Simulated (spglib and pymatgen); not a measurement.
# HoMoO₄F: one structure

Space group P2₁/c (No. 14); a = 5.2519 Å, b = 12.4047 Å, c = 6.7074 Å, α = γ = 90.00°, β = 113.24°

```
atom  site  symmetry       x       y       z
----  ----  --------  ------  ------  ------
Ho      4e         1  0.6392  0.4490  0.3003
Mo      4e         1  0.0792  0.6434  0.1305
O       4e         1  0.0029  0.5687  0.3382
O       4e         1  0.1927  0.7781  0.2047
O       4e         1  0.3100  0.5651  0.0379
O       4e         1  0.2392  0.3474  0.0938
F       4e         1  0.4563  0.0976  0.0363
```

Primitive lattice vectors (Å):
```
 5.2519   0.0000   0.0000
 0.0000  12.4047   0.0000
-2.6461   0.0000   6.1634
```

Task: Compute the reciprocal basis b1, b2, b3 (a_i·b_j = 2π δ_ij).

Result: rows in 1/Å:
```
1.1964  0.0000  0.5136
0.0000  0.5065  0.0000
0.0000  0.0000  1.0194
```

Zone volume 0.6178 Å⁻³.

Task: How many irreducible k-points remain of a Γ-centred 5×2×4 mesh, with time reversal?

Result: 22 of 40.

Coordinates from mp-559838 of the Materials Project (computed, not measured). (spglib and pymatgen; tolerance 0.01 Å.)
